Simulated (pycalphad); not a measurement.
Computed with pycalphad from the COST 507 light-alloy database (1999), at 1 atm. No gas phase is included, though pure Ti would boil below 3352 °C. The data set is of 1999 and partly superseded. Phase fractions are per mole of atoms.

Question: Give the equilibrium state of W-1.223Ti (wt.%) at 3352 °C.

Answer: 
```
T = 3625.00 K, P = 101325 Pa, N = 1 mol of atoms
G = -280588 J/mol, H = 164212 J/mol, S = 122.70 J/(mol K)  (SER reference)
chemical potentials (J/mol): W -276066, Ti -375666
phase             fraction       x(W)      x(Ti)
LIQUID              0.9664     0.9534     0.0466
BCC_A2              0.0336     0.9878     0.0122
```

BCC_A2 is bcc.
